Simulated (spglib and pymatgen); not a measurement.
An unreduced description of a crystal follows.

```cif
data_La6Se8
_chemical_formula_sum 'La6 Se8'
_space_group_name_H-M_alt 'P 1'
_space_group_IT_number 1
_cell_length_a 7.87692
_cell_length_b 9.09548
_cell_length_c 7.87692
_cell_angle_alpha 125.264
_cell_angle_beta 109.471
_cell_angle_gamma 54.736
loop_
_space_group_symop_operation_xyz
  'x, y, z'
loop_
_atom_site_label
_atom_site_type_symbol
_atom_site_fract_x
_atom_site_fract_y
_atom_site_fract_z
_atom_site_occupancy
La1 La 0.73007 0.85713 0.83201 1
La2 La 0.35507 0.60713 0.70701 1
La3 La 0.23007 0.48213 0.08201 1
La4 La 0.85507 0.35713 0.20701 1
La5 La 0.48007 0.98213 0.33201 1
La6 La 0.98007 0.10713 0.58201 1
Se1 Se 0.60507 0.23213 0.30777 1
Se2 Se 0.45583 0.73213 0.45701 1
Se3 Se 0.10507 0.88137 0.10625 1
Se4 Se 0.60507 0.23213 0.80777 1
Se5 Se 0.75431 0.58289 0.95701 1
Se6 Se 0.95583 0.73213 0.45701 1
Se7 Se 0.25431 0.08289 0.95701 1
Se8 Se 0.10507 0.38137 0.60625 1
```

Task: What is the symmetry of this crystal? Give space group, standard cell and sites.

Result: Cubic, point group -43m, Pearson symbol cI28; the primitive cell holds 14 atoms. Sites, in one of the equivalent choices of origin:

Space group I-43d (No. 220); a = 9.095 Å, b = 9.095 Å, c = 9.095 Å, α = 90.00°, β = 90.00°, γ = 90.00°

```tsv
atom	site	symmetry	x	y	z
La	12b	-4..	0.1250	0.5000	0.2500
Se	16c	.3.	0.1754	0.1754	0.1754
```

Coordinates from mp-491 of the Materials Project (computed, not measured). Analysis: spglib and pymatgen, 0.01 Å.
